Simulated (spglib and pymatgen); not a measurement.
# KRb(Fe2S3)2 in Amm2

Space group Amm2 (No. 38); a = 5.178 Å, b = 8.978 Å, c = 11.243 Å, α = 90.00°, β = 90.00°, γ = 90.00°

```csv
atom,site,symmetry,x,y,z
K,2b,mm2,0.5000,0.5000,0.8295
Rb,2a,mm2,0.0000,0.0000,0.6706
Fe,8f,1,0.2498,0.3582,0.4996
S,4d,m..,0.0000,0.2238,0.3935
S,4e,m..,0.5000,0.2730,0.1073
S,2a,mm2,0.0000,0.0000,0.1081
S,2b,mm2,0.5000,0.5000,0.3915
```

Task: Describe the stacking of atomic layers parallel to (011) and the surface mesh of an ideal cut.

Result: Surface mesh 5.178 Å × 7.194 Å, angle 90.0°, area 37.25 Å². The stacking repeats (up to a lateral shift) every 7.015 Å. Layers (atoms within 0.1 Å grouped), per mesh:

```csv
layer,height (Å),atoms,gap to next (Å)
1,0.00,S,0.37
2,0.37,Rb,1.15
3,1.52,S,0.16
4,1.69,Fe2,0.24
5,1.92,S,1.52
6,3.44,S,0.23
7,3.68,Fe2,0.20
8,3.87,S,1.12
9,5.00,K,0.36
10,5.35,S,1.66
```

The structure is the DFT-relaxed one (GGA, GGA+U or r2SCAN) of Materials Project entry mp-1223357. Analysis: spglib and pymatgen, 0.01 Å.
